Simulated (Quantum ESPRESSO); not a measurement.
# Worked example: self-consistent single point of LiHS (P1, 12 atoms in the cell) in Quantum ESPRESSO

Method: LDA (PZ), GBRV 1.5 ultrasoft (LDA) pseudopotentials (plane waves; Quantum ESPRESSO).

Input as run:

```fortran
&control
   calculation = 'scf'
   prefix = 'LiHS'
   outdir = './work'
   pseudo_dir = './'
   tprnfor = .true.
   tstress = .true.
/
&system
   ibrav = 0
   nat = 12
   ntyp = 3
   ecutwfc = 40
   ecutrho = 200
   occupations = 'smearing'
   smearing = 'fermi-dirac'
   degauss = 0.0036749
/
&electrons
   conv_thr = 1.0d-9
/
ATOMIC_SPECIES
H      1.0080  h_lda_v1.4.uspp.F.UPF
S     32.0600  s_lda_v1.4.uspp.F.UPF
Li     6.9400  li_lda_v1.4.uspp.F.UPF
CELL_PARAMETERS angstrom
   6.1492500000     0.0000000000     0.0000000000
   0.0000000000     3.9379400000     0.0000000000
   0.0000000000     0.0000000000     7.8336700000
ATOMIC_POSITIONS alat
H    -0.0024790000    0.6279603033    0.5542035689
H     0.0009450000    0.0139202345    1.1946134960
H     0.4975190000    0.0773992445    1.2679175639
H     0.5040060000    0.5650032140    0.6354467238
S     0.5015700000    0.2988185143    1.2744082007
S     0.5052800000    0.3412740447    0.6349358807
S    -0.0074360000    0.6371006403    0.3351487154
S     0.0002120000    0.0020486189    0.9719789194
Li    0.2485330000    0.3256036147    0.9523401250
Li    0.7528540000    0.3190639158    0.3143035161
Li    0.7475480000    0.3161757409    0.9529350469
Li    0.2514460000    0.3179925374    0.3199699248
K_POINTS automatic
3 5 2  0 0 0
```

Output (repeated stretches shortened):

```
     G-vector sticks info
     --------------------
     sticks:   dense  smooth     PW     G-vecs:    dense   smooth      PW
     Sum        1369    1095    313                61151    43717    6659

     bravais-lattice index     =            0
     lattice parameter (alat)  =      11.6204  a.u.
     unit-cell volume          =    1280.1272 (a.u.)^3
     number of atoms/cell      =           12
     number of atomic types    =            3
     number of electrons       =        40.00
     number of Kohn-Sham states=           24
     kinetic-energy cutoff     =      40.0000  Ry
     charge density cutoff     =     200.0000  Ry
     scf convergence threshold =      1.0E-09
     mixing beta               =       0.7000
     number of iterations used =            8  plain     mixing
     Exchange-correlation=  SLA  PZ   NOGX NOGC
                           (   1   1   0   0   0   0   0)

     crystal axes: (cart. coord. in units of alat)
               a(1) = (   1.000000   0.000000   0.000000 )
               a(2) = (   0.000000   0.640394   0.000000 )
               a(3) = (   0.000000   0.000000   1.273923 )

     reciprocal axes: (cart. coord. in units 2 pi/alat)
               b(1) = (  1.000000  0.000000  0.000000 )
               b(2) = (  0.000000  1.561540  0.000000 )
               b(3) = (  0.000000  0.000000  0.784977 )

     ./h_lda_v1.4.uspp.F.UPF
     Pseudo is Ultrasoft, Zval =  1.0
     Using radial grid of  615 points,  2 beta functions with:
     Q(r) pseudized with  8 coefficients,  rinner =    0.700

     ./s_lda_v1.4.uspp.F.UPF
     Pseudo is Ultrasoft + core correction, Zval =  6.0
     Using radial grid of  907 points,  6 beta functions with:
     Q(r) pseudized with  8 coefficients,  rinner =    1.300   1.300   1.300
                                                       1.300   1.300

     ./li_lda_v1.4.uspp.F.UPF
     Pseudo is Ultrasoft, Zval =  3.0
     Using radial grid of  751 points,  5 beta functions with:
     Q(r) pseudized with 10 coefficients,  rinner =    1.150   1.150   1.150

     atomic species   valence    mass     pseudopotential
     H                 1.00     1.00800     H ( 1.00)
     S                 6.00    32.06000     S ( 1.00)
     Li                3.00     6.94000     Li( 1.00)

     No symmetry found

   Cartesian axes

     site n.     atom                  positions (alat units)
         1        H      tau(   1) = (  -0.0024790   0.6279603   0.5542036  )
         2        H      tau(   2) = (   0.0009450   0.0139202   1.1946135  )
         3        H      tau(   3) = (   0.4975190   0.0773992   1.2679176  )
         4        H      tau(   4) = (   0.5040060   0.5650032   0.6354467  )
         5        S      tau(   5) = (   0.5015700   0.2988185   1.2744082  )
         6        S      tau(   6) = (   0.5052800   0.3412740   0.6349359  )
         7        S      tau(   7) = (  -0.0074360   0.6371006   0.3351487  )
         8        S      tau(   8) = (   0.0002120   0.0020486   0.9719789  )
         9        Li     tau(   9) = (   0.2485330   0.3256036   0.9523401  )
        10        Li     tau(  10) = (   0.7528540   0.3190639   0.3143035  )
        11        Li     tau(  11) = (   0.7475480   0.3161757   0.9529350  )
        12        Li     tau(  12) = (   0.2514460   0.3179925   0.3199699  )

     number of k points=    16  Fermi-Dirac smearing, width (Ry)=  0.0037
                       cart. coord. in units 2pi/alat
        k(    1) = (   0.0000000   0.0000000   0.0000000), wk =   0.0666667
        k(    2) = (   0.0000000   0.0000000  -0.3924885), wk =   0.0666667
        k(    3) = (   0.0000000   0.3123080   0.0000000), wk =   0.1333333
   [... 13 lines left out ...]

     Dense  grid:    61151 G-vectors     FFT dimensions: (  54,  36,  72)

     Smooth grid:    43717 G-vectors     FFT dimensions: (  48,  30,  60)

     Initial potential from superposition of free atoms

     starting charge      38.1968, renormalised to      40.0000

     Self-consistent Calculation

     iteration #  1     ecut=    40.00 Ry     beta= 0.70
     Davidson diagonalization with overlap
     ethr =  1.00E-02,  avg # of iterations =  3.4

     Threshold (ethr) on eigenvalues was too large:
     Diagonalizing with lowered threshold

     Davidson diagonalization with overlap
     ethr =  4.50E-04,  avg # of iterations =  2.6

     total energy              =    -158.79744410 Ry
     estimated scf accuracy    <       0.18419637 Ry

     iteration #  2     ecut=    40.00 Ry     beta= 0.70
     Davidson diagonalization with overlap
     ethr =  4.60E-04,  avg # of iterations =  1.9

     total energy              =    -158.80784998 Ry
     estimated scf accuracy    <       0.01139913 Ry

     iteration #  3     ecut=    40.00 Ry     beta= 0.70
     Davidson diagonalization with overlap
     ethr =  2.85E-05,  avg # of iterations =  9.8

     total energy              =    -158.81121597 Ry
     estimated scf accuracy    <       0.00018243 Ry

   [... 4 blocks of this kind left out ...]

     iteration #  8     ecut=    40.00 Ry     beta= 0.70
     Davidson diagonalization with overlap
     ethr =  1.12E-10,  avg # of iterations =  6.1

     total energy              =    -158.81152084 Ry
     estimated scf accuracy    <          6.2E-09 Ry

     iteration #  9     ecut=    40.00 Ry     beta= 0.70
     Davidson diagonalization with overlap
     ethr =  1.55E-11,  avg # of iterations =  4.5

     End of self-consistent calculation

          k = 0.0000 0.0000 0.0000 (  5497 PWs)   bands (ev):

   -42.5166 -42.4719 -42.4292 -42.3574 -11.4079 -11.0543 -10.9762 -10.7869
    -4.2985  -2.3058  -2.2485  -2.2001  -1.6169  -1.4205  -0.6349  -0.1034
     0.0954   0.1247   0.3190   0.7603   3.8953   4.2628   4.6079   5.7241

          k = 0.0000 0.0000-0.3925 (  5474 PWs)   bands (ev):

   -42.5166 -42.4719 -42.4292 -42.3574 -11.2566 -11.2231 -10.9112 -10.8591
    -3.4630  -3.3921  -2.2516  -2.2247  -1.1603  -1.1335  -0.8745  -0.8451
     0.1859   0.2188   0.4476   0.4625   4.3315   4.4553   5.4945   5.5658

   [... 14 blocks of this kind left out ...]

     the Fermi energy is     2.2780 ev

!    total energy              =    -158.81152085 Ry
     estimated scf accuracy    <          5.2E-10 Ry
     smearing contrib. (-TS)   =      -0.00000000 Ry
     internal energy E=F+TS    =    -158.81152085 Ry

     The total energy is F=E-TS. E is the sum of the following terms:
     one-electron contribution =     -50.39162801 Ry
     hartree contribution      =      30.85061508 Ry
     xc contribution           =     -49.22748976 Ry
     ewald contribution        =     -90.04301816 Ry

     convergence has been achieved in   9 iterations

     Forces acting on atoms (cartesian axes, Ry/au):

     atom    1 type  1   force =    -0.00037112    0.00103395    0.01582930
     atom    2 type  1   force =     0.00030592   -0.00219792   -0.00519586
     atom    3 type  1   force =    -0.00015625   -0.00310685    0.00041380
     atom    4 type  1   force =     0.00033464   -0.00867379   -0.00024990
     atom    5 type  2   force =    -0.00169949    0.00323746   -0.00140835
     atom    6 type  2   force =    -0.00337285    0.00825351    0.00138491
     atom    7 type  2   force =     0.00590332    0.00079098   -0.01594525
     atom    8 type  2   force =    -0.00064562    0.00093558    0.00397032
     atom    9 type  3   force =     0.00126671   -0.00126314    0.00071707
     atom   10 type  3   force =    -0.00231722   -0.00096675    0.00050493
     atom   11 type  3   force =     0.00212937    0.00220714    0.00123226
     atom   12 type  3   force =    -0.00137741   -0.00025017   -0.00125325

     Total force =     0.028235     Total SCF correction =     0.000041

          total   stress  (Ry/bohr**3)                   (kbar)     P=      -21.15
  -0.00014173  -0.00000344   0.00000098          -20.85       -0.51        0.14
  -0.00000344  -0.00017091  -0.00000449           -0.51      -25.14       -0.66
   0.00000098  -0.00000449  -0.00011860            0.14       -0.66      -17.45

   JOB DONE.
```

The run converged in 9 iterations.

The starting cell comes from a database of published, mostly measured structures (it also holds non-ambient and calculated ones), without a prior relaxation at this level. Its atoms were displaced at random from the sites of space group no. 26.

Cost on one core of a shared machine: roughly 40 s.
